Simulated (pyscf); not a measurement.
F–B(F)–F (SMILES FB(F)F) + Cl–Ti(Cl)(Cl)–Cl (SMILES [Cl][Ti]([Cl])([Cl])[Cl]) → F–B(F)–Cl (SMILES FB(F)Cl) + F–Ti(Cl)(Cl)–Cl (SMILES [F][Ti]([Cl])([Cl])[Cl]), a four-centre exchange (singlet surface; B–F, Cl–Ti broken, B–Cl, F–Ti formed). Structures and frequencies: ωB97X-D3(BJ)/def2-SVP in PySCF. Energies in kJ/mol from the separated reactants.

Small-basis levels: PySCF, no dispersion term, spherical d functions. 

Problem. In single points HF/3-21G puts the saddle at 39.7 kJ/mol and the reaction energy at +43.9 kJ/mol. Should these be trusted to within a few kcal/mol? Compare with ωB97M-D3(BJ)/def2-TZVP.

Solution. ωB97M-D3(BJ)/def2-TZVP gives ΔE‡ = 55.1 kJ/mol and ΔE = +41.0 kJ/mol. HF/3-21G lies 15.4 kJ/mol under it in the barrier and 2.9 kJ/mol over it in the reaction energy, so on this step it does not hold to within 12.6 kJ/mol. At HF/3-21G this geometry lies under one side, so its ΔE‡ may be no barrier of that level. ωB97M-D3(BJ)/def2-TZVP has limits of its own. One saddle was located; it need not be the lowest between these sides.
